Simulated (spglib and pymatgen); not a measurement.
Simulated powder pattern, Co Kα, λ = 1.79026 Å (kinematic, ideal powder, no thermal factors, no anomalous dispersion; the 14 strongest lines at most, above 1 %, up to 2θ = 90°):

```csv
2θ (°),I/Imax (%)
32.44,20
35.29,17
35.94,16
37.26,42
37.32,30
37.97,35
39.85,17
40.63,28
41.19,22
42.83,100
46.75,19
50.07,53
61.50,17
83.17,15
```

### Question
Pick the candidate that matches the pattern.
(A) Er4Ge6Rh7, Im-3m (No. 229), a = b = c = 8.3013 Å, α = β = γ = 90.00°
(B) Er4Zn5Ge6, Cmc2₁ (No. 36), a = 4.2307 Å, b = 18.6445 Å, c = 15.2667 Å, α = β = γ = 90.00°
(C) Yb2(ZnGe)3, C2/m (No. 12), a = 15.8873 Å, b = 4.3103 Å, c = 11.6203 Å, α = γ = 90.00°, β = 126.67°
(D) Dy4Zn5Ge6, Cmc2₁ (No. 36), a = 4.3265 Å, b = 18.5053 Å, c = 15.1928 Å, α = β = γ = 90.00°

### Answer
B, Er4Zn5Ge6, Cmc2₁ (No. 36), a = 4.2307 Å, b = 18.6445 Å, c = 15.2667 Å, α = β = γ = 90.00°

Other candidates: Yb2(ZnGe)3, DFT-relaxed, Materials Project mp-569434; Dy4Zn5Ge6, DFT-relaxed, Materials Project mp-1194035; Er4Ge6Rh7, DFT-relaxed, Materials Project mp-1106353.

The structure is the DFT-relaxed one (GGA, GGA+U or r2SCAN) of Materials Project entry mp-1192836. By spglib and pymatgen, symprec 0.01 Å.
